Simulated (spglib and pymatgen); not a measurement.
K2NaInP2 structure problem

```cif
data_In4K8Na4P8
_chemical_formula_sum 'K8 Na4 In4 P8'
_space_group_name_H-M_alt 'Ibam'
_space_group_IT_number 72
_space_group_name_Hall '-I 2 2c'
_cell_length_a 6.68227
_cell_length_b 15.04334
_cell_length_c 6.69293
_cell_angle_alpha 90.000
_cell_angle_beta 90.000
_cell_angle_gamma 90.000
loop_
_atom_site_label
_atom_site_type_symbol
_atom_site_symmetry_multiplicity
_atom_site_Wyckoff_symbol
_atom_site_fract_x
_atom_site_fract_y
_atom_site_fract_z
_atom_site_occupancy
K1 K 8 j 0.26176 0.32269 0.00000 1
Na1 Na 4 a 0.00000 0.00000 0.25000 1
In1 In 4 b 0.00000 0.50000 0.25000 1
P1 P 8 j 0.28480 0.09922 0.00000 1
```

List the strongest reflections for Cu Kα radiation (λ = 1.54184 Å).

Simulated powder pattern, Cu Kα, λ = 1.54184 Å (kinematic, ideal powder, no thermal factors, no anomalous dispersion; the 30 strongest lines at most, above 1 %, up to 2θ = 90°):

```csv
2θ (°),d (Å),I/Imax (%),hkl
11.77,7.522,96,(020)
14.50,6.107,100,(110)
22.16,4.011,33,(130)
29.21,3.058,55,(022)
29.25,3.053,56,(220)
30.37,2.943,46,(141)
30.46,2.935,23,(112)
32.64,2.743,7.6,(150)
34.92,2.570,19,(132)
35.81,2.507,15,(060)
35.92,2.500,47,(042)
35.95,2.498,45,(240)
38.06,2.364,69,(202)
39.97,2.256,19,(222)
42.61,2.122,16,(152)
45.19,2.007,7.7,(062)
49.42,1.844,10.0,(143)
49.47,1.842,8.5,(341)
49.53,1.840,11,(312)
51.02,1.790,7.7,(350)
53.25,1.720,18,(262)
54.87,1.673,12,(004)
54.96,1.671,9.5,(400)
56.10,1.639,10,(082)
56.13,1.639,10,(280)
63.39,1.467,11,(224)
63.45,1.466,11,(422)
67.36,1.390,18,(244)+(460)
67.42,1.389,11,(442)
74.80,1.269,9.8,(2 10 2)
```

The structure is the DFT-relaxed one (GGA, GGA+U or r2SCAN) of Materials Project entry mp-21511. (spglib and pymatgen; tolerance 0.01 Å.)
